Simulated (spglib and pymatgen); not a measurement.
Space group Fddd, origin choice 1 (No. 70); a = 6.5241 Å, b = 9.1077 Å, c = 9.9764 Å, α = 90.00°, β = 90.00°, γ = 90.00°

```csv
atom,site,symmetry,x,y,z
Nd,8a,222,0.0000,0.0000,0.0000
B,16f,.2.,0.0000,0.3178,0.0000
Ru,16g,..2,0.0000,0.0000,0.3631
```

**Question.** Do the factor-group analysis of the Γ-point phonons.

**Answer.** Point group mmm, 10 atoms in the primitive cell, 30 modes. Γ = 2Ag + 4B1g + 4B2g + 5B3g + 2Au + 4B1u + 4B2u + 5B3u. Acoustic: B1u + B2u + B3u. IR active: 3B1u + 3B2u + 4B3u. Raman active: 2Ag + 4B1g + 4B2g + 5B3g. Silent: 2Au. (Labels as in phonopy's character tables, standard setting.)

**Question.** State what symmetry allows for the dielectric, piezoelectric and elastic tensors.

**Answer.** 
| Property | Value |
|---|---|
| Point group | mmm |
| Centre of inversion | yes |
| Chiral (Sohncke) group | no |
| Spontaneous polarisation | forbidden |
| Dielectric tensor | 3 independent; non-zero ε11, ε22, ε33 |
| Piezoelectric tensor | all zero |
| Elastic tensor | 9 independent; non-zero C11, C12, C13, C22, C23, C33, C44, C55, C66 |

(Cartesian frame: a along x, b in the xy plane; Voigt indices.)

Coordinates from mp-1079388 of the Materials Project (computed, not measured). Analysis: spglib and pymatgen, 0.01 Å.
